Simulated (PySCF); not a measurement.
Gas-phase reaction: GaNH₂ + 2 GaH₃ + 4 Cl = 2 GaHCl₂ + GaH₃.NH₃

Method: PySCF energies (xtb for GFN2) plus ideal-gas RRHO corrections (1 bar). † marks an energy on the PBE0/def2-TZVP geometry and frequencies; other levels use their own. MP2 and CCSD(T) freeze the core. 6-31G* has spherical d functions here. Open shells (unrestricted): Cl (multiplicity 2, electronic degeneracy 6); the rest are closed-shell singlets. GFN2 has no spin-polarisation term. Spin-orbit splitting is ignored; it lowers the true energy and changes the entropy of Cl. B3LYP is the form with VWN-RPA correlation. Ga: all electrons, no relativistic terms. Adducts (GaH₃.NH₃) have no counterpoise correction, and HF, PBE, BLYP, B3LYP and PBE0 lack dispersion. GaNH₂, GaH₃, GaHCl₂, GaH₃.NH₃: computed as isolated molecules; such fragments, hydroxides, amides, oligomers or adducts are transient or little studied in the gas. MP2 isn't extrapolated to the basis-set limit; its ΔH°(298 K) is -1382.4 kJ in def2-SVP and -1445.4 kJ in def2-TZVPP. CCSD(T) isn't extrapolated to the basis-set limit; its ΔH°(298 K) is -1317.0 kJ in def2-SVP and -1365.2 kJ in def2-TZVPP. The harmonic model lacks anharmonicity and excited electronic states, which grow with temperature; levels with a mode under 35 cm⁻¹ are left out. Soft modes under 120 cm⁻¹ make the harmonic entropy rough for GaH₃.NH₃.

| level | ΔE electronic, kJ | ΔH°(298 K), kJ | ΔS°(298 K), J/K | ΔG°(1200 K), kJ |
|---|---|---|---|---|
| B3LYP/6-31G* | -1318 | -1286 | -475 | -714 |
| B3LYP/def2-TZVP† | -1337 | -1306 | -477 | -732 |
| BLYP/def2-TZVP† | -1306 | -1275 | -477 | -701 |
| CCSD(T)/def2-TZVPP† | -1396 | -1365 | -477 | -791 |
| GFN2-xTB | -1512 | -1480 | -471 | -913 |
| HF/def2-TZVP† | -1124 | -1093 | -477 | -518 |
| MP2/def2-SVP† | -1414 | -1382 | -477 | -808 |
| MP2/def2-TZVPP† | -1477 | -1445 | -477 | -871 |
| PBE0/def2-QZVP† | -1421 | -1390 | -477 | -816 |
ΔH° is lowest at GFN2-xTB and highest at HF/def2-TZVP†. No reference value is set beside these.
